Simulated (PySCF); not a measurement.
C₂HO₃, SMILES O=[C]C(=O)O, multiplicity 2.

Geometry: B3LYP-D3(BJ)/def2-SVP. The geometry has at least one imaginary mode, so it is a saddle point at that level. The isomer is the one that the SMILES or the coordinates give; other isomers of the formula were not compared. Other conformers were not sampled.

Two levels are set side by side: PBE/def2-TZVP (PySCF) and B3LYP/def2-TZVP (PySCF). Same geometry, gas phase. Differences are taken from unrounded values.

```json
[
 {"quantity": "α-spin orbital gap (eV)", "B3LYP": "3.52"},
 {"quantity": "β-spin orbital gap (eV)", "B3LYP": "5.75"},
 {"quantity": "dipole moment (D)", "B3LYP": "1.81"},
 {"quantity": "mean polarisability (bohr³)", "B3LYP": "34.0"}
]
```

What does PBE give, and how far is it from B3LYP? (An estimate is asked for; the answer gives what the named calculation found.)


```
quantity                      PBE  PBE minus B3LYP
---------------------------  ----  ---------------
α-spin orbital gap (eV)      1.51            -2.01
β-spin orbital gap (eV)      3.68            -2.07
dipole moment (D)            1.73            -0.08
mean polarisability (bohr³)  35.0              1.0
```

Rough cost on one machine, each run with all the roots and properties that it gave: B3LYP against PBE within a factor of 2.
